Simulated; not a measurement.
A set of cells, compared by their volume per atom.

Cell A: C (P1), 8 atoms in the cell; this is a structure built by hand that this text hasn't matched to a measured one, k-point mesh 10×8×8 on the run's own vectors.
```
CELL_PARAMETERS angstrom
      4.27411     0.94540    -0.45005
      2.56128     4.31269    -0.02274
     -0.22587     0.17748     4.82425
ATOMIC_POSITIONS crystal
  C  0.69650 0.26566 0.71017
  C  0.44199 0.08793 0.37076
  C  0.62883 0.57605 0.77563
  C  0.61773 0.83849 0.89490
  C  0.99043 0.43144 0.34446
  C  0.68819 0.81676 0.20316
  C  0.61557 0.03758 0.68618
  C  0.79785 0.41084 0.54081
```

Cell B: C (P1), 8 atoms in the cell; this is a structure built by hand that this text hasn't matched to a measured one, k-point mesh 10×8×8 on the run's own vectors.
```
CELL_PARAMETERS angstrom
      3.43131     0.15547     1.13507
     -0.16238     4.18636     0.10776
      0.33700    -0.75946     4.90458
ATOMIC_POSITIONS crystal
  C  0.76020 0.00075 0.71444
  C  0.08217 0.09913 0.80777
  C  0.51959 0.47708 0.14181
  C  0.31327 0.62640 0.98431
  C  0.39072 0.87506 0.81751
  C  0.96285 0.40546 0.07966
  C  0.16626 0.32835 0.29488
  C  0.03065 0.17479 0.53829
```

Cell C: C (P1), 8 atoms in the cell; this is a structure built by hand that this text hasn't matched to a measured one, k-point mesh 10×10×8 on the run's own vectors.
```yaml
crystal:
  lattice:
    - [5.24492, 0.57660, -0.20950]
    - [2.34197, 3.07569, 0.16593]
    - [0.34887, 0.67427, 4.94602]
  atoms:
    - { symbol: C, position: [0.37097, 0.17028, 0.57850] }
    - { symbol: C, position: [0.09907, 0.19183, 0.19149] }
    - { symbol: C, position: [0.81957, 0.55770, 0.35500] }
    - { symbol: C, position: [0.47639, 0.86640, 0.39588] }
    - { symbol: C, position: [0.01563, 0.67747, 0.44179] }
    - { symbol: C, position: [0.11514, 0.55758, 0.00086] }
    - { symbol: C, position: [0.18672, 0.50920, 0.72406] }
    - { symbol: C, position: [0.06643, 0.84673, 0.16326] }
```

Computed with an electronic-structure code (plane waves, PAW), the program's default PAW set. Each column's cells are at rest at that level. Cells are local rest points, mostly with their start's symmetry. The meshes named are those of the closing points.

Values (Å³):

| cell | PBE+D3(BJ) | r2SCAN+D4 (own geometry) |
|---|---|---|
| A | 9.58 | 9.48 |
| B | 8.68 | 8.59 |
| C | 9.06 | 8.95 |

With PBE+D3(BJ) the value is lowest for B and highest for A. With r2SCAN+D4 (own geometry) the value is lowest for B and highest for A.

The program is an electronic-structure code.
